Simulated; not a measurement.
Input file for the program: R-wB97M-V/def2-TZVPPD on CH3Br (SMILES CBr) with ghost functions, monomers drawn apart or pushed together. Files ending in .json are basis or fitting sets from the Basis Set Exchange.

Input for the program:
```yaml
crystal:
  periodic: [false, false, false]
  atoms:
    - {symbol: C, position_ang: [-0.85598249, 1.11203850, 3.11060709]}
    - {symbol: Br, position_ang: [-0.69567155, -0.82867530, 2.89975629]}
    - {symbol: H, position_ang: [-0.69085894, 1.55489230, 2.13444106]}
    - {symbol: H, position_ang: [-0.10147415, 1.42658555, 3.82295536]}
    - {symbol: H, position_ang: [-1.85503248, 1.31923160, 3.47754352]}
basis:
  gaussian:
    orbitals: def2-TZVPPD.json
    ghost_atoms:
      - {symbol: As, position_ang: [-0.16200513, 0.17629576, -0.31535778]}
      - {symbol: H, position_ang: [-1.20082346, -0.91808891, -0.51505773]}
      - {symbol: H, position_ang: [0.96449427, -0.83068732, -0.13223707]}
      - {symbol: H, position_ang: [0.09795560, 0.29750990, -1.81486621]}
hamiltonian:
  xc: {name: wB97M-V}
scf: {lower_state_search: off}
```

It printed:

```
Functional definition: wB97M-V
[...]
these checks for a lower state are left out or cut short: stability, starts, cluster_reference, orbital_swaps, neighbouring_geometries, increment
integrals: 0.28 GiB planned
1355 factors; their error is unknown
integrals: 0.31 GiB planned
336 factors; integrals over basis functions are off by at most 3.7e-5 eV
mean field: 1.87 GiB planned
mean field evaluation 1: about -71126.8183 eV, gradient 2.3e1 eV
mean field evaluation 2: about -71127.3089 eV, gradient 1.6e1 eV
mean field evaluation 4: about -71127.9054 eV, gradient 5.2e-1 eV
mean field evaluation 8: about -71128.0821 eV, gradient 4.7e-1 eV
mean field evaluation 16: about -71128.0824 eV, gradient 1.6e-5 eV
mean field -71128.08236146 eV, -2613.9088144380 hartree, gradient 4.7e-6 eV, S^2 0.000000; 0 other end points of the search recorded, 0 dependent functions left out
reference -71128.08242573 eV, -2613.9088167998 hartree; 22, 22 occupied and 228, 228 virtual orbitals, 1355 factors
Total energy: -71128.08242573 eV, -2613.9088167998 hartree
Checks for a lower state left out: stability, starts, cluster_reference, orbital_swaps, neighbouring_geometries, increment
```

The run converged.

Cost: roughly 19 core-seconds.
